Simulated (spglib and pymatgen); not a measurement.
```
Nb3Br8
1.0
    3.57532     2.06421    13.69762
   -3.57532     2.06421    13.69762
    0.00000    -4.12842    13.69762
Nb Br
6 16
Direct
  0.14723   0.54975   0.54975
  0.85277   0.45025   0.45025
  0.54975   0.14723   0.54975
  0.45025   0.85277   0.45025
  0.54975   0.54975   0.14723
  0.45025   0.45024   0.85277
  0.36696   0.36696   0.36696
  0.63304   0.63304   0.63304
  0.21662   0.21662   0.21662
  0.78338   0.78338   0.78338
  0.37573   0.88317   0.88317
  0.62427   0.11683   0.11683
  0.88317   0.37573   0.88317
  0.11683   0.62427   0.11683
  0.88317   0.88317   0.37573
  0.11683   0.11683   0.62427
  0.70734   0.70733   0.20965
  0.29266   0.29267   0.79035
  0.20965   0.70734   0.70734
  0.79035   0.29266   0.29266
  0.70734   0.20965   0.70734
  0.29266   0.79035   0.29266
```

Problem. Give the reciprocal lattice vectors (with 2π) and the volume of the Brillouin zone.

Solution. rows in 1/Å:
```
 0.8787   0.5073   0.1529
-0.8787   0.5073   0.1529
 0.0000  -1.0146   0.1529
```

Zone volume 0.4090 Å⁻³.

Problem. Reduce the Γ-centred 7×7×7 Monkhorst–Pack mesh by symmetry and time reversal: how many points are left?

Solution. 44 of 343.

Coordinates from mp-27771 of the Materials Project (computed, not measured). Worked out with spglib and pymatgen to 0.01 Å.
